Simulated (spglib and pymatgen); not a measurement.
Space group Pm-3m (No. 221); a = b = c = 4.9032 Å, α = β = γ = 90.00°

```
atom  site  symmetry       x       y       z
----  ----  --------  ------  ------  ------
Dy      3c    4/mm.m  0.0000  0.5000  0.5000
In      1a      m-3m  0.0000  0.0000  0.0000
C       1b      m-3m  0.5000  0.5000  0.5000
```

Question: Describe the stacking of atomic layers parallel to (110) and the surface mesh of an ideal cut.

Answer: Surface mesh 4.903 Å × 6.934 Å, angle 90.0°, area 34.00 Å². The stacking repeats (up to a lateral shift) every 3.467 Å. Layers (atoms within 0.1 Å grouped), per mesh:

```tsv
layer	height (Å)	atoms	gap to next (Å)
1	0.00	Dy2	1.73
2	1.73	C Dy In	1.73
```

The structure is the DFT-relaxed one (GGA, GGA+U or r2SCAN) of Materials Project entry mp-19881. By spglib and pymatgen, symprec 0.01 Å.
